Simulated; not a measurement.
## Habitual settings against a tight run: Mg3Al (Fm-3m, 4 atoms in the cell)

Self-consistent single point.

```xyz
4
Lattice="0.0000 3.4771 3.4771 3.4771 0.0000 3.4771 3.4771 3.4771 0.0000" Properties=species:S:1:pos:R:3 pbc="T T T"
Mg     0.0000     0.0000     0.0000
Mg     1.7385     1.7385     1.7385
Mg     5.2156     5.2156     5.2156
Al     3.4771     3.4771     3.4771
```

Method of the run: PBEsol, default PAW files made with PBE (plane waves).

Base settings: basis.ecutwfc = 420 eV; kpoints.mp_grid.grid = 11 11 11; hamiltonian.xc = pbesol; hamiltonian.pseudopotentials = {kind: paw} (the program's default PAW files); scf.occupations.method = gaussian; scf.occupations.width = 0.1 eV.

Tight run (finer mesh or higher cutoff; not a proven limit): basis.ecutwfc: 420 eV → 590 eV; kpoints.mp_grid.grid: 11 11 11 → 15 15 15; scf.convergence.dr2_threshold: default (1e-07 eV) → 1e-09 eV. It gave Fermi level (on the code's own zero) 6.21 eV; pressure -1.04 GPa.

Quick runs, as changes from the base:
- A: the base itself
- B: basis.ecutwfc: 420 eV → 250 eV; kpoints.mp_grid.grid: 11 11 11 → 6 6 6
- C: basis.ecutwfc: 420 eV → 335 eV; kpoints.mp_grid.grid: 11 11 11 → 2 2 2; hamiltonian.xc: pbesol → lda; scf.convergence.dr2_threshold: default (1e-07 eV) → 0.0001 eV [LDA (PW92)]
- D: basis.ecutwfc: 420 eV → 210 eV; kpoints.mp_grid.grid: 11 11 11 → 8 8 8
- E: basis.ecutwfc: 420 eV → 250 eV; kpoints.mp_grid.grid: 11 11 11 → 3 3 3; scf.occupations.method: gaussian → methfessel_paxton; scf.occupations.width: 0.1 eV → 0.5 eV

Energies are extrapolated to zero smearing width, which holds to low order in the width alone.

Dashes: energy of C, another energy zero.

† marks runs with another functional, U, potentials or spin treatment: their distance from the tight run is not a convergence error alone.

The count of work is k-points × plane waves × bands × iterations; it is no time. 

Pressures in the table are the program's without its Pulay estimate, at a fixed set of plane waves; the tight run's value above holds the estimate.

The starting cell comes from a database of computed structures (which also holds hypothetical and non-ambient phases and stackings), without a prior relaxation at this level. Its lattice was rescaled by a random factor within 2.5 % of one.

```
run  energy less tight (meV/atom)  pressure less tight (GPa)  count of work / tight
---  ----------------------------  -------------------------  ---------------------
A                            -1.2                      -0.02                   0.24
B                           175.7                      -9.40                  0.031
C†                              –                      -2.08                 0.0095
D                           940.6                     -40.74                  0.043
E                           232.1                      -9.25                 0.0082
```

Among the runs at the tight run's level, the energy misses run from 1.2 to 940.6 meV/atom.

Left out of this page: 1 run of the series unsound by tests on forces, stress, charge or solver warnings.

Keys are those of the program.
